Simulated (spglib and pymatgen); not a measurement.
## PrMgGa: a form to analyse

Space group P-62m (No. 189); a = b = 7.4929 Å, c = 4.5635 Å, α = β = 90.00°, γ = 120.00°

```tsv
atom	site	symmetry	x	y	z
Pr	3f	m2m	0.0000	0.4219	0.0000
Mg	3g	m2m	0.2424	0.2424	0.5000
Ga	2d	-6..	0.3333	0.6667	0.5000
Ga	1a	-62m	0.0000	0.0000	0.0000
```

### Question
Compute the powder pattern for neutron radiation (λ = 1.5401 Å).

### Answer
Simulated powder pattern, neutron, λ = 1.5401 Å (kinematic, ideal powder, no thermal factors, coherent scattering alone; the 30 strongest lines at most, above 1 %, up to 2θ = 90°):

```
2θ (°)  d (Å)  I/Imax (%)         hkl
------  -----  ----------  ----------
23.72   3.746          15  (1 1 -2 0)
30.84   2.896          55  (1 1 -2 1)
33.86   2.644         100  (2 0 -2 1)
36.60   2.453          36  (2 1 -3 0)
39.45   2.282          39      (0002)
41.71   2.163          34  (3 0 -3 0)
41.76   2.160          57  (2 1 -3 1)
46.55   1.949         8.8  (1 1 -2 2)
48.55   1.873          13  (2 2 -4 0)
54.77   1.674          16  (3 1 -4 1)
54.90   1.671          36  (2 1 -3 2)
58.75   1.570          38  (3 0 -3 2)
64.26   1.448          16  (2 2 -4 2)
65.89   1.416          27  (4 1 -5 0)
65.93   1.415          58  (3 2 -5 1)
66.04   1.413         7.4  (3 1 -4 2)
66.24   1.409          15  (1 1 -2 3)
67.99   1.377          31  (2 0 -2 3)
69.42   1.352          21  (4 1 -5 1)
71.24   1.322         9.7  (4 0 -4 2)
73.12   1.293          24  (2 1 -3 3)
76.14   1.249         9.1  (3 3 -6 0)
76.18   1.248          10  (5 0 -5 1)
79.59   1.203          42  (4 1 -5 2)
81.12   1.184          20  (4 2 -6 1)
83.03   1.162         8.9  (3 1 -4 3)
84.90   1.141          12      (0004)
85.99   1.129          22  (5 1 -6 1)
86.10   1.128          10  (5 0 -5 2)
89.33   1.095          15  (3 3 -6 2)
```

Coordinates from mp-7239 of the Materials Project (computed, not measured). (spglib and pymatgen; tolerance 0.01 Å.)
